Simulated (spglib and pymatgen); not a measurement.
Space group P-42₁m (No. 113); a = 11.875 Å, b = 11.875 Å, c = 3.938 Å, α = 90.00°, β = 90.00°, γ = 90.00°

| atom | site | symmetry | x | y | z |
|---|---|---|---|---|---|
| Nb | 4e | ..m | 0.1240 | 0.3760 | 0.2022 |
| Br | 4e | ..m | 0.1034 | 0.6034 | 0.2605 |
| Br | 8f | 1 | 0.1029 | 0.1715 | 0.2529 |
| O | 4e | ..m | 0.6145 | 0.1145 | 0.2558 |

Question: Which lines does a powder of this crystal give with Cu Kα radiation (λ = 1.54184 Å)?

Answer: Simulated powder pattern, Cu Kα, λ = 1.54184 Å (kinematic, ideal powder, no thermal factors, no anomalous dispersion; the 30 strongest lines at most, above 1 %, up to 2θ = 90°):

```
2θ (°)  d (Å)  I/Imax (%)          hkl
------  -----  ----------  -----------
10.54   8.397          35        (110)
16.69   5.311          37        (210)
23.80   3.738          93        (101)
24.97   3.566          36        (111)
27.07   3.294          12        (320)
28.21   3.163         8.2        (211)
30.10   2.969         100        (400)
31.05   2.880         8.9        (410)
31.14   2.872          40        (221)
32.96   2.718          12        (311)
38.66   2.329          20        (510)
38.73   2.325          25        (411)
40.92   2.205          15        (520)
43.09   2.099          23        (440)
44.55   2.034          59  (501)+(431)
45.23   2.005        10.0        (511)
46.09   1.969          21        (002)
50.45   1.809         9.4        (531)
54.65   1.679          14  (550)+(710)
54.70   1.678          35        (541)
56.04   1.641          28        (402)
56.41   1.631         7.5        (720)
61.68   1.504         8.7        (512)
64.93   1.436          11        (442)
74.21   1.278          10  (552)+(712)
75.71   1.256         7.7        (722)
76.07   1.251          13        (901)
83.88   1.153         8.9        (950)
83.93   1.153          12        (941)
84.28   1.149         7.9  (503)+(433)
```

Coordinates from mp-606393 of the Materials Project (computed, not measured). By spglib and pymatgen, symprec 0.01 Å.
